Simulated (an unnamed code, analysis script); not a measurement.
# Fixed-spin-moment curve of Mn3Si

Wanted: E(M), the field that holds each moment, and the spin susceptibility of Mn3Si.

Program: the unnamed code. Level of theory: PBE, PAW set soft_2. Results are calculated unless marked as measured.

### Step 1. Starting point

Symmetry: Fm-3m, No. 225, cubic system. Conventional cell: a = 5.722 Å, b = 5.722 Å, c = 5.722 Å, α = 90.00°, β = 90.00°, γ = 90.00°. Mn has 8 Mn at 2.48 Å and 6 Si at 2.86 Å nearest. Mn has 4 Si at 2.48 Å and 4 Mn at 2.48 Å nearest. Nearest to Si lie 14 Mn at 2.48 to 2.86 Å. Farther neighbours are not listed.

Coordinates:

```cif
data_structure
_symmetry_space_group_name_H-M 'P 1'
_symmetry_Int_Tables_number 1
_cell_length_a 4.0461
_cell_length_b 4.0461
_cell_length_c 4.0461
_cell_angle_alpha 60.000
_cell_angle_beta 60.000
_cell_angle_gamma 60.000
_cell_volume 46.84
loop_
_atom_site_label
_atom_site_type_symbol
_atom_site_fract_x
_atom_site_fract_y
_atom_site_fract_z
_atom_site_occupancy
Mn1 Mn 0.50000 0.50000 0.50000 1
Mn2 Mn 0.25000 0.25000 0.25000 1
Mn3 Mn 0.75000 0.75000 0.75000 1
Si4 Si 0.00000 0.00000 0.00000 1
```

The cell of this run holds 4 atoms, 3 of them with a starting moment; values «a cell» refer to the cell of the run in question.

### Step 2. The collinear state

First a free collinear run, to see which state the typed moments lead to.

Input file input.yaml:

```yaml
crystal:
  lattice:
    - [0.0, 2.861, 2.861]
    - [2.861, 0.0, 2.861]
    - [2.861, 2.861, 0.0]
  atoms:
    - { symbol: Mn, position: [0.5, 0.5, 0.5], spin: 3.5 }
    - { symbol: Mn, position: [0.25, 0.25, 0.25], spin: 3.5 }
    - { symbol: Mn, position: [0.75, 0.75, 0.75], spin: 3.5 }
    - { symbol: Si, position: [0.0, 0.0, 0.0] }
magnetization:
  spin_polarized: true
kpoints:
  mp_grid: { grid: [10, 10, 10] }
hamiltonian:
  xc: pbe
scf:
  occupations: { method: fermi_dirac, width: 0.05 }
  max_iter: 120
  convergence: { dr2_threshold: 1.0e-08 }
output:
  write_density: true
  write_potential: true
  elf: true
  volumetric_format: npy
```

Command:

```bash
> dft run input.yaml --threads 1 --pin off --max-ram 2560MiB --backend cpu --events-out ev --progress --plain --runs-dir out
```

Numbers of over 12 decimals in the logs are rounded to 6 here.

Log:

```text
Engine: dft, aarch64-unknown-linux-gnu
Pseudopotentials: kind: paw
Pseudopotential: Mn, paw, valence charge 15, recommended cutoff 420 eV (normal), Mn.paw
Pseudopotential: Si, paw, valence charge 4, recommended cutoff 420 eV (normal), Si.paw
Functional definition: PBE
  parameter kappa = 0.804
  parameter beta = 0.066725
  exchange = pbe_x(kappa = kappa, mu = beta*pi^2/3)
  correlation = pbe_c(beta = beta)
Crystal: 4 atoms, lattice volume = 46.836 Å³
Basis set: ecut = 420 eV, 941 PW (Γ)
Bands: 36, of which v1, the nominal top of the filled ones, is band 25 counted from 1 (24 counted from 0)
Symmetry: 48 space group operations
Space group: Fm-3m (ITA 225), of the structure as read, at distance tolerance 3.6e-5 Å
Magnetic group: BNS 225.116 (UNI 1618), of the structure as read, at distance tolerance 3.6e-5 Å
k-points: 47 of 1000
Non-local potential: Mn, projectors of the file, l = 0: 3, l = 1: 2, l = 2: 3, l = 3: 1
Non-local potential: Si, projectors of the file, l = 0: 2, l = 1: 2, l = 2: 2
PAW form: soft (Blöchl's): semilocal exchange-correlation on the pseudo side does not see the compensation charge
PAW one-centre angular grid: Mn, 590 points (default); XC on 64 Gauss nodes
PAW one-centre angular grid: Si, 110 points (default); XC on 64 Gauss nodes
Initial density: superposition of atomic densities (chi_scale 0.1, normalization cell)
Starting moments: Σ|m| = 10.5 μB on 3 of 4 sites
Initial wavefunctions: pseudopotential atomic-orbital guess
Functional: x = pbe(κ = 0.804, μ = 0.219515), c = pbe(β = 0.066725)
SCF iter   1: F=—  HF=-12336.796609 eV  |F-HF|=—  |Δ(HF+E_count)|=         —  Δρ=2.88e-1 (↑2.88e-1 ↓1.76e-1)  dr2=5.87e0  dr2_m=2.26e1  M=2.596 μB ∫|m|=2.807 μB  β_m=0.30  ethr=3.10e-3  ⟨swp⟩=5.4  Hψ=11986  notcnv=0
Mixer restart at iter 1: flushing history
preconditioner: auto → Kerker (q_TF=auto, 2.749 Å⁻¹)  [metal: Δε(μ)=0.007 eV  Ē_g=7.274 eV  σ=0.050 eV  W_gap=0.04  n_scr=14 (ndim 8)  ℏωp=27.1 eV  f_vac=0.000  D(μ)=3.16/eV (n_scr^D=26)]
spin=Collinear: Kerker preconditioning applied to the charge; magnetization (m = ρ↑ − ρ↓) channel mixes plain (no charge-response kernel on spin).
SCF iter   2: F=—  HF=-12332.286047 eV  |F-HF|=—  |Δ(HF+E_count)|=    4.51e0  Δρ=1.63e-1 (↑1.63e-1 ↓1.40e-1)  dr2=5.38e-1  dr2_m=9.71e0  M=2.933 μB ∫|m|=3.129 μB  β_m=0.54  ethr=3.10e-3  ⟨swp⟩=3.2  Hψ=6728  notcnv=0  defer=236
SCF iter   3: F=—  HF=-12333.302474 eV  |F-HF|=—  |Δ(HF+E_count)|=    1.02e0  Δρ=4.91e-2 (↑4.91e-2 ↓4.10e-2)  dr2=1.14e-1  dr2_m=8.50e-1  M=2.752 μB ∫|m|=2.882 μB  β_m=0.61  ethr=1.10e-3  ⟨swp⟩=3.0  Hψ=6309  notcnv=0  defer=236
SCF iter   4: F=—  HF=-12333.468733 eV  |F-HF|=—  |Δ(HF+E_count)|=   1.66e-1  Δρ=2.10e-2 (↑9.91e-3 ↓2.10e-2)  dr2=1.60e-1  dr2_m=8.84e-2  M=2.463 μB ∫|m|=2.568 μB  β_m=0.80  ethr=2.34e-4  ⟨swp⟩=3.0  Hψ=6517  notcnv=0  defer=238
SCF iter   5: F=—  HF=-12333.961665 eV  |F-HF|=—  |Δ(HF+E_count)|=         —  Δρ=7.82e-2 (↑7.82e-2 ↓7.24e-2)  dr2=2.32e-2  dr2_m=2.43e0  M=1.029 μB ∫|m|=4.231 μB  β_m=1.00  ethr=2.34e-4  ⟨swp⟩=2.9  Hψ=6244  notcnv=0  defer=236
Mixer restart at iter 5: flushing history
SCF iter   6: F=—  HF=-12333.577399 eV  |F-HF|=—  |Δ(HF+E_count)|=   3.84e-1  Δρ=1.15e-2 (↑1.15e-2 ↓6.57e-3)  dr2=1.13e-1  dr2_m=6.92e-3  M=1.012 μB ∫|m|=4.333 μB  β_m=0.80  ethr=1.02e-4  ⟨swp⟩=2.8  Hψ=7476  notcnv=0  defer=234
SCF iter   7: F=—  HF=-12333.596949 eV  |F-HF|=—  |Δ(HF+E_count)|=   1.95e-2  Δρ=1.52e-2 (↑1.52e-2 ↓6.85e-3)  dr2=5.87e-2  dr2_m=3.86e-2  M=1.007 μB ∫|m|=4.571 μB  β_m=0.66  ethr=1.02e-4  ⟨swp⟩=3.0  Hψ=7352  notcnv=0  defer=225
SCF iter   8: F=—  HF=-12333.572815 eV  |F-HF|=—  |Δ(HF+E_count)|=   2.41e-2  Δρ=3.42e-3 (↑3.38e-3 ↓3.42e-3)  dr2=3.12e-3  dr2_m=4.50e-3  M=1.007 μB ∫|m|=4.508 μB  β_m=0.74  ethr=1.02e-4  ⟨swp⟩=2.6  Hψ=6777  notcnv=0  defer=223
SCF iter   9: F=—  HF=-12333.572466 eV  |F-HF|=—  |Δ(HF+E_count)|=   3.49e-4  Δρ=1.42e-3 (↑1.42e-3 ↓2.89e-4)  dr2=1.03e-3  dr2_m=1.50e-4  M=1.006 μB ∫|m|=4.569 μB  β_m=0.72  ethr=6.37e-6  ⟨swp⟩=2.3  Hψ=5767  notcnv=0  defer=223
SCF iter  10: F=—  HF=-12333.572242 eV  |F-HF|=—  |Δ(HF+E_count)|=   2.24e-4  Δρ=6.47e-4 (↑5.46e-4 ↓6.47e-4)  dr2=4.73e-4  dr2_m=4.93e-6  M=1.005 μB ∫|m|=4.572 μB  β_m=0.68  ethr=2.10e-6  ⟨swp⟩=2.5  Hψ=5966  notcnv=0  defer=223
SCF iter  11: F=—  HF=-12333.572248 eV  |F-HF|=—  |Δ(HF+E_count)|=   5.72e-6  Δρ=2.45e-4 (↑4.04e-5 ↓2.45e-4)  dr2=3.15e-5  dr2_m=6.75e-6  M=1.006 μB ∫|m|=4.568 μB  β_m=0.84  ethr=9.65e-7  ⟨swp⟩=2.1  Hψ=4181  notcnv=0  defer=223
SCF iter  12: F=—  HF=-12333.572245 eV  |F-HF|=—  |Δ(HF+E_count)|=   2.98e-6  Δρ=4.30e-5 (↑2.89e-5 ↓4.30e-5)  dr2=8.60e-7  dr2_m=2.76e-7  M=1.005 μB ∫|m|=4.571 μB  β_m=0.84  ethr=6.43e-8  ⟨swp⟩=1.5  Hψ=3936  notcnv=0  defer=223
SCF iter  13: F=—  HF=-12333.572246 eV  |F-HF|=—  |Δ(HF+E_count)|=   9.07e-7  Δρ=2.63e-5 (↑2.16e-5 ↓2.63e-5)  dr2=8.82e-7  dr2_m=1.19e-8  M=1.006 μB ∫|m|=4.570 μB  β_m=0.92  ethr=1.75e-9  ⟨swp⟩=2.0  Hψ=4251  notcnv=0  defer=223
SCF iter  14: F=—  HF=-12333.572246 eV  |F-HF|=—  |Δ(HF+E_count)|=   1.37e-7  Δρ=4.97e-6 (↑3.72e-6 ↓4.97e-6)  dr2=3.76e-8  dr2_m=2.46e-10  M=1.006 μB ∫|m|=4.570 μB  β_m=0.96  ethr=1.75e-9  ⟨swp⟩=1.9  Hψ=4012  notcnv=0  defer=223
SCF iter  15: F=—  HF=-12333.572246 eV  |F-HF|=—  |Δ(HF+E_count)|=  5.66e-10  Δρ=1.40e-6 (↑1.40e-6 ↓8.84e-7)  dr2=1.63e-9  dr2_m=3.79e-11  M=1.006 μB ∫|m|=4.570 μB  β_m=0.98  ethr=7.66e-11  ⟨swp⟩=2.1  Hψ=4481  notcnv=0  defer=223
SCF iter  16: F=-12333.572246 eV  HF=-12333.572246 eV  |F-HF|=3.18e-10  |Δ(HF+E_count)|=  1.62e-10  Δρ=4.88e-7 (↑4.21e-7 ↓4.88e-7)  dr2=3.65e-10  dr2_m=2.14e-12  M=1.006 μB ∫|m|=4.570 μB  ethr=3.32e-12  ⟨swp⟩=6.5  Hψ=11676  notcnv=0
SCF 1 converged in 16 iterations: F = -12333.572246 eV  dr2 = 3.65e-10
  greatest PAW one-centre occupation: 1.001 electrons in one spin orbital (limit 2), on the Mn atom at site 0 (counted from 0), in its partial waves of l = 1
WARN: the starting moments were not kept: 2 of 3 ended reversed and 1 kept their direction, counting a site from 0.1 μB. The largest reversed, site 1 (counted from 0, in the order of the report's site_moments_mub), started with +3.5 μB and closes at -8.4e-1 μB in its sphere. The net magnetisation is 1.0e0 μB in size, at most 0.1 of the 10.5 μB that the starting moments add up to as vectors. The SCF closed on another  [...]
SCF converged after 16 iterations
Magnetization: 1.0055 μB (25.0028 up, 23.9972 down)
Absolute magnetization: 4.5702 μB (∫|ρ↑−ρ↓|, with the PAW one-centre terms)
Spin contamination: 1.4365 ħ² per cell (⟨S²⟩ above its minimum at these occupations)
Per-site moments (μB) at R_I (Å): [(2.591689, 1.022051), (-0.835302, 1.022051), (-0.835302, 1.022051), (0.041387, 1.022051)]
Free energy (F): -12333.572246 eV
Harris-Foulkes:  -12333.572246 eV  (|F-HF|=3.18e-10)
Internal energy: -12333.552142 eV  (E = F + TS)
E sigma→0 (E₀):  -12333.562194 eV
Entropy (-TS):   -0.020104 eV (-5.026 meV/atom)
Fermi energy:    17.261117 eV
--- Per-component energies (eV) ---
  E_band       = -562.387787
  E_kinetic    = 966.443332
  E_local      = -5740.037617  (includes V_loc(G=0)·N_el)
  E_nonlocal   = 743.440991
  E_hartree    = 2426.272478
  E_xc         = -401.509258
  E_vxc        = -490.530307  (∫ρ·V_xc dr)
  E_paw        = -4409.894614  (= ΣΔE_a)
  E_vpaw       = -894.247919  (= ΣTr[D̂ρ^β])
  E_aug_tail   = -0.000021  (compensation charges beyond the density's cutoff)
  E_ewald      = -5918.267432
  E_smearing   = -0.020104  (= −TS)
  E_closure    = -0.000000  (closes the sum)
  Σ components = -12333.572246   (vs F -12333.572246, Δ=0.00e0)
--- Band table (eV; the first three rows and the last of 94) ---
  k-point 0 ↑: bands = [... 21 lower, 17.1092, 17.1092, 18.0425, 18.0425, 18.0425, 18.5189, 18.5189, 20.6500, ... 7 higher]
  k-point 1 ↑: bands = [... 21 lower, 17.0882, 17.0882, 17.8615, 17.9180, 17.9180, 18.5043, 18.5043, 20.7295, ... 7 higher]
  k-point 2 ↑: bands = [... 21 lower, 17.0279, 17.0279, 17.5385, 17.6368, 17.6368, 18.4024, 18.4024, 20.3708, ... 7 higher]
  k-point 46 ↓: bands = [... 21 lower, 15.8256, 16.2538, 16.5142, 18.1746, 18.3172, 18.3407, 18.4100, 18.6023, ... 7 higher]
```

The job ended after 36 s (1 thread of Arm Neoverse N1, shared host; peak memory 0.42 GiB).

Reading the cycles: dr2 is the Hartree energy of the density residual (eV), the measure of convergence; HF is the Harris–Foulkes estimate of the energy, which meets the free energy F at convergence.

Spin moment in the atom's sphere by atom:

```
atom  spin moment in the atom's sphere (μB)
 Mn1                                   2.59
 Mn2                                  -0.84
 Mn3                                  -0.84
 Si4                                   0.04
```

Tables count atoms from 1; parts of the log count from 0.

The run ends ferrimagnetic, with a net moment of 1.01 μB a cell. The start was parallel, and the run left it.

Spin density in the ac plane of the conventional cell at fractional y = 0.000, with atoms of Mn and Si within 0.2 Å of it.

Values in e/Å³, 16 rows by 16 columns, each cell a mean:
```
0.0 0.0 0.0 0.0 0.0 0.1 0.7 2.3 3.3 1.3 0.3 0.1 0.0 0.0 0.0 0.0
0.0 0.0 0.0 0.0 0.0 0.0 0.2 0.7 1.0 0.3 0.1 0.0 0.0 0.0 0.0 0.0
0.0 0.0 0.0 0.0 0.0 0.0 0.0 0.1 0.2 0.1 0.0 0.0 0.0 0.0 0.0 0.0
0.0 0.0 0.0 0.0 0.0 0.0 0.0 0.0 0.0 0.0 0.0 0.0 0.0 0.0 0.0 0.0
0.1 0.0 0.0 0.0 0.0 0.0 0.0 0.0 0.0 0.0 0.0 0.0 0.0 0.0 0.0 0.1
0.4 0.2 0.0 0.0 0.0 0.0 0.0 0.0 0.0 0.0 0.0 0.0 0.0 0.0 0.1 0.3
1.9 0.6 0.2 0.0 0.0 0.0 0.0 0.0 0.0 0.0 0.0 0.0 0.0 0.1 0.3 1.3
4.5 1.9 0.4 0.1 0.0 0.0 0.0 0.0 0.0 0.0 0.0 0.0 0.0 0.2 1.0 3.3
3.3 1.3 0.3 0.1 0.0 0.0 0.0 0.0 0.0 0.0 0.0 0.0 0.0 0.1 0.7 2.3
1.0 0.3 0.1 0.0 0.0 0.0 0.0 0.0 0.0 0.0 0.0 0.0 0.0 0.0 0.2 0.7
0.2 0.1 0.0 0.0 0.0 0.0 0.0 0.0 0.0 0.0 0.0 0.0 0.0 0.0 0.0 0.1
0.0 0.0 0.0 0.0 0.0 0.0 0.0 0.0 0.0 0.0 0.0 0.0 0.0 0.0 0.0 0.0
0.0 0.0 0.0 0.0 0.0 0.0 0.0 0.1 0.1 0.0 0.0 0.0 0.0 0.0 0.0 0.0
0.0 0.0 0.0 0.0 0.0 0.0 0.1 0.3 0.4 0.2 0.0 0.0 0.0 0.0 0.0 0.0
0.0 0.0 0.0 0.0 0.0 0.1 0.3 1.3 1.9 0.6 0.2 0.0 0.0 0.0 0.0 0.0
0.0 0.0 0.0 0.0 0.0 0.2 1.0 3.3 4.5 1.9 0.4 0.1 0.0 0.0 0.0 0.0
```
Columns run along a (5.7 Å), rows up along c (5.7 Å), edges of the conventional cell, whose origin can differ from the input's. Atoms in or near the plane, at fractional coordinates: Mn at (0.50, 0.00), Mn at (0.00, 0.50), Si at (0.00, 0.00), Si at (0.50, 0.50).

Valence density in the ac plane of the conventional cell at fractional y = 0.000, with atoms of Mn and Si within 0.2 Å of it. It is the smooth field of the valence electrons, not physical close to the nuclei.

Ten steps, logarithmic in the rise over the least value, from '_' (0 e/Å³) to '@' (23 e/Å³), each cell a mean:
```
__........::++%%@@##--........__
............--++**==::..........
..............::::..............
................................
................................
--::........................::--
##++::......................==##
@@##--........____........::**@@
@@##--........____........::++%%
**==::......................--++
::............................::
................................
................................
............::----::............
............==####++::..........
__........::**@@@@##--........__
```
Columns run along a (5.7 Å), rows up along c (5.7 Å), edges of the conventional cell, whose origin can differ from the input's. Atoms in or near the plane, at fractional coordinates: Mn at (0.50, 0.00), Mn at (0.00, 0.50), Si at (0.00, 0.00), Si at (0.50, 0.50).

ELF in the ac plane of the conventional cell at fractional y = 0.000, with atoms of Mn and Si within 0.2 Å of it. It is the smooth field of the valence electrons, not physical close to the nuclei.

Values, 16 rows by 16 columns, each cell a mean:
```
0.27 0.36 0.60 0.54 0.32 0.18 0.40 0.72 0.79 0.57 0.23 0.22 0.44 0.61 0.48 0.28
0.44 0.57 0.63 0.52 0.37 0.24 0.24 0.40 0.46 0.30 0.20 0.31 0.45 0.59 0.61 0.48
0.60 0.61 0.55 0.45 0.40 0.35 0.24 0.18 0.18 0.20 0.31 0.39 0.42 0.50 0.59 0.61
0.43 0.45 0.44 0.40 0.39 0.40 0.37 0.32 0.30 0.35 0.40 0.40 0.40 0.42 0.45 0.44
0.20 0.26 0.36 0.39 0.40 0.45 0.52 0.54 0.54 0.53 0.49 0.42 0.40 0.39 0.31 0.22
0.27 0.22 0.25 0.36 0.44 0.55 0.63 0.60 0.57 0.62 0.60 0.49 0.40 0.31 0.20 0.23
0.64 0.44 0.22 0.26 0.45 0.61 0.57 0.36 0.31 0.46 0.62 0.53 0.35 0.20 0.30 0.57
0.85 0.64 0.27 0.20 0.43 0.60 0.44 0.27 0.35 0.31 0.57 0.54 0.30 0.18 0.46 0.79
0.79 0.57 0.23 0.22 0.44 0.61 0.48 0.28 0.27 0.36 0.60 0.54 0.32 0.18 0.40 0.72
0.46 0.30 0.20 0.31 0.45 0.59 0.61 0.48 0.44 0.57 0.63 0.52 0.37 0.24 0.24 0.40
0.18 0.20 0.31 0.39 0.42 0.50 0.59 0.61 0.60 0.61 0.55 0.45 0.40 0.35 0.24 0.18
0.30 0.35 0.40 0.40 0.40 0.42 0.45 0.44 0.43 0.45 0.44 0.40 0.39 0.40 0.37 0.32
0.54 0.53 0.49 0.42 0.40 0.39 0.31 0.22 0.20 0.26 0.36 0.39 0.40 0.45 0.52 0.54
0.57 0.62 0.60 0.49 0.40 0.31 0.20 0.23 0.27 0.22 0.25 0.36 0.44 0.55 0.63 0.60
0.31 0.46 0.62 0.53 0.35 0.20 0.30 0.57 0.64 0.44 0.22 0.26 0.45 0.61 0.57 0.36
0.35 0.31 0.57 0.54 0.30 0.18 0.46 0.79 0.85 0.64 0.27 0.20 0.43 0.60 0.44 0.27
```
Columns run along a (5.7 Å), rows up along c (5.7 Å), edges of the conventional cell, whose origin can differ from the input's. Atoms in or near the plane, at fractional coordinates: Mn at (0.50, 0.00), Mn at (0.00, 0.50), Si at (0.00, 0.00), Si at (0.50, 0.50).

### Step 3. Mesh refined

Levels at the Fermi energy are partly filled, so moments and energy differences can hang on the k-mesh, and the state is solved again on a denser one.

input.yaml, the sections that differ from step 2:

```yaml
crystal:
  lattice:
    - [0.0, 2.861, 2.861]
    - [2.861, 0.0, 2.861]
    - [2.861, 2.861, 0.0]
  atoms:
    - { symbol: Mn, position: [0.5, 0.5, 0.5], spin: 2.59 }
    - { symbol: Mn, position: [0.25, 0.25, 0.25], spin: -0.84 }
    - { symbol: Mn, position: [0.75, 0.75, 0.75], spin: -0.84 }
    - { symbol: Si, position: [0.0, 0.0, 0.0] }
kpoints:
  mp_grid: { grid: [12, 12, 12] }
basis:
  ecutwfc: 420.0
checkpoint:
  read: start
  write: ck
  compress: false
  write_wavefunctions: false
  write_every: 100000
# magnetization, hamiltonian, scf: as in step 2
# output: removed
```

Command:

```bash
> dft run input.yaml --threads 2 --pin off --max-ram 5120MiB --backend cpu --events-out ev --progress --plain --runs-dir out
```

Log:

```text
[...]
Absolute magnetization: 4.5709 μB (∫|ρ↑−ρ↓|, with the PAW one-centre terms)
[...]
Per-site moments (μB) at R_I (Å): [(2.591740, 1.022051), (-0.835537, 1.022051), (-0.835537, 1.022051), (0.041424, 1.022051)]
Free energy (F): -12333.572312 eV
[...]
Internal energy: -12333.552198 eV  (E = F + TS)
E sigma→0 (E₀):  -12333.562255 eV
Entropy (-TS):   -0.020114 eV (-5.029 meV/atom)
Fermi energy:    17.258922 eV
[...]
[key lines of the parts left out:]
SCF converged after 5 iterations
Magnetization: 1.0054 μB (25.0027 up, 23.9973 down)
```

Wall time 11 s (2 threads); peak memory 0.47 GiB.

Spin moment in the atom's sphere by atom:

```
atom  spin moment in the atom's sphere (μB)
 Mn1                                   2.59
 Mn2                                  -0.84
 Mn3                                  -0.84
 Si4                                   0.04
```

The run ends ferrimagnetic, with a net moment of 1.00 μB a cell, against 1.01 μB on the first mesh.

### Step 4. The non-magnetic reference

The state without spin is the zero of E(M).

input.yaml, the sections that differ from step 3:

```yaml
crystal:
  lattice:
    - [0.0, 2.861, 2.861]
    - [2.861, 0.0, 2.861]
    - [2.861, 2.861, 0.0]
  atoms:
    - { symbol: Mn, position: [0.5, 0.5, 0.5] }
    - { symbol: Mn, position: [0.25, 0.25, 0.25] }
    - { symbol: Mn, position: [0.75, 0.75, 0.75] }
    - { symbol: Si, position: [0.0, 0.0, 0.0] }
# kpoints, hamiltonian, scf, basis: as in step 3
# magnetization: removed
# checkpoint: removed
```

Command:

```bash
> dft run input.yaml --threads 1 --pin off --max-ram 2560MiB --backend cpu --events-out ev --progress --plain --runs-dir out
```

Log:

```text
[...]
Crystal: 4 atoms, lattice volume = 46.836 Å³
Basis set: ecut = 420 eV, 941 PW (Γ)
Bands: 29, of which v1, the nominal top of the filled ones, is band 25 counted from 1 (24 counted from 0)
Symmetry: 48 space group operations
[...]
k-points: 72 of 1728
[...]
SCF iter   1: F=—  HF=-12333.010990 eV  |F-HF|=—  |Δ(HF+E_count)|=         —  Δρ=2.92e-2  dr2=4.15e-1  ethr=1.77e-3  ⟨swp⟩=5.6  Hψ=7834  notcnv=0
[...]
SCF iter   8: F=-12332.997768 eV  HF=-12332.997768 eV  |F-HF|=4.42e-10  |Δ(HF+E_count)|=  5.15e-10  Δρ=1.16e-6  dr2=6.90e-10  ethr=2.04e-11  ⟨swp⟩=1.5  Hψ=4553  notcnv=0
SCF 1 converged in 8 iterations: F = -12332.997768 eV  dr2 = 6.90e-10
[...]
SCF converged after 8 iterations
Free energy (F): -12332.997768 eV
[...]
Internal energy: -12332.938183 eV  (E = F + TS)
E sigma→0 (E₀):  -12332.967976 eV
Entropy (-TS):   -0.059585 eV (-14.896 meV/atom)
Fermi energy:    17.268683 eV
[...]
```

Run time: 9.1 s. Hardware: 1 thread; peak memory 0.34 GiB.

The free collinear run lies 575 meV below it.

### Step 5. Without spin, levels printed

Edit input.yaml of step 4 so:

```diff
@@ -20 +20,3 @@
   ecutwfc: 420.0
+output:
+  eigenvalues: true
```

Log:

```text
[...]
Crystal: 4 atoms, lattice volume = 46.836 Å³
Basis set: ecut = 420 eV, 941 PW (Γ)
Bands: 30, of which v1, the nominal top of the filled ones, is band 25 counted from 1 (24 counted from 0)
Symmetry: 48 space group operations
[...]
k-points: 72 of 1728
[...]
--- Band table (eV; the first three rows and the last of 72) ---
  k-point 0: bands = [... 21 lower, 17.5649, 17.5649, 17.5649, 17.7289, 17.7289, 18.2612, 18.2612, 20.7735, ... 1 higher]
  k-point 1: bands = [... 21 lower, 17.4232, 17.4825, 17.4825, 17.7158, 17.7158, 18.2625, 18.2625, 20.7181, ... 1 higher]
  k-point 2: bands = [... 21 lower, 17.1450, 17.2674, 17.2674, 17.6903, 17.6903, 18.2361, 18.2361, 20.5466, ... 1 higher]
  k-point 71: bands = [... 21 lower, 15.9698, 16.3926, 16.9232, 17.1362, 17.3288, 17.6268, 17.6268, 18.5390, ... 1 higher]
[key lines of the parts left out:]
SCF converged after 8 iterations
Free energy (F): -12332.997768 eV
Fermi energy:    17.268683 eV
```

Run time: 11 s. Hardware: 1 thread; peak memory 0.34 GiB.

[end of part 1 of 2]

[Logs and program files are shortened in this print: banners, set-up blocks, solver, clock and traceback lines can be left out without a mark of their own.]

[Logs are printed without paths, hosts, clocks, repeated set-up lines and the standing remarks that a program may print on its own settings, such as how far it seeks lower states.]

[Hosts, paths, dates, database ids (printed as entryN), source tags and the programs' standing remarks are cut or masked in the printed files.]
